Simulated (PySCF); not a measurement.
Calculation: B3LYP-D3(BJ)/def2-TZVP // PBE0-D4/def2-TZVP (PySCF). All species are isolated molecules in the gas phase. One relaxed conformer stands for a flexible species; it need not be the lowest. B3LYP has the VWN-RPA correlation part, as in Gaussian. 

Reference species (SMILES): `BC(=C)/C=C/N` (neutral, multiplicity 1).

| Quantity | Result |
|---|---|
| HOMO | -5.47 eV |
| LUMO | -1.85 eV |
| HOMO–LUMO gap | 3.62 eV |

After one change: the HOMO falls by 0.49 eV; the LUMO falls by 0.33 eV; the HOMO–LUMO gap goes up by 0.16 eV.

Task: What was changed between the two runs? The new species is one of these.
(A) `B/C(N)=C/C=C`
(B) `B/C=C(/N)C=C`
(C) `BC(=C)C(=C)N`
(D) `B/C=C/C(=C)N`

Result: C, `BC(=C)C(=C)N`
